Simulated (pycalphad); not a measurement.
# Phase fractions of Mg-3.48Cu-3.78Al-0.67Cr (at.%)

All values are pycalphad results on the COST 507 light-alloy database (1999) (1 atm), not direct measurements. No gas phase is included, though pure Mg would boil below 1650 K. The data set is of 1999 and partly superseded. Not assessed as a whole: an extrapolation from subsystems, which can miss ternary compounds. Phase fractions are per mole of atoms. Kinetics are ignored, which matters at the lower temperatures.

```
T (K)  liquid    bcc  ALCR2    hcp  LAVES_C15  AL8CR5_L  LAVES_C36
-----  ------  -----  -----  -----  ---------  --------  ---------
1650    0.994  0.006      -      -          -         -          -
1600    0.994  0.006      -      -          -         -          -
1550    0.993  0.007      -      -          -         -          -
1500    0.993  0.007      -      -          -         -          -
1450    0.993  0.007      -      -          -         -          -
1400    0.992  0.008      -      -          -         -          -
1350    0.992  0.008      -      -          -         -          -
1300    0.992  0.008      -      -          -         -          -
1250    0.992  0.008      -      -          -         -          -
1200    0.991  0.009      -      -          -         -          -
1150    0.991  0.009      -      -          -         -          -
1100    0.991  0.009      -      -          -         -          -
1050    0.991  0.009      -      -          -         -          -
1000    0.991  0.009      -      -          -         -          -
950     0.990      -  0.010      -          -         -          -
900     0.990      -  0.010      -          -         -          -
850     0.583      -  0.010  0.407          -         -          -
800         -      -  0.004  0.900      0.085     0.011          -
750         -      -      -  0.898      0.085     0.017          -
700         -      -      -  0.897      0.086     0.017          -
650         -      -      -  0.896      0.087     0.017          -
600         -      -      -  0.894      0.088     0.017          -
550         -      -      -  0.892      0.054     0.017      0.037
500         -      -      -  0.891      0.028     0.017      0.064
450         -      -      -  0.890      0.012     0.017      0.081
400         -      -      -  0.890          -     0.017      0.093
350         -      -      -  0.890          -     0.017      0.093
```

Database names, with the compositions (at.%) that they take in these runs: ALCR2: Cr 67 Al 33; LAVES_C15: Cu 39-42 Mg 33 Al 25-27; AL8CR5_L: Al 62 Cr 38; LAVES_C36: Cu 36-38 Mg 33 Al 29-31.
